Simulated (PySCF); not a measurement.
Calculation: PBE-D3(BJ)/def2-TZVP // TPSSh-D3(BJ)/def2-TZVP (PySCF 2.14.0). Gas-phase values, no solvent. 

Reference species (SMILES): `[AlH2]` (neutral, multiplicity 2).

```
Item            Value
-------------  ------
dipole moment  0.39 D
```

Changed species: `[AlH][Cl]` (radical fragment; the reference has radical fragment).

Predict the effect on the dipole moment.

the dipole moment rises by 1.01 D, to 1.40 D.
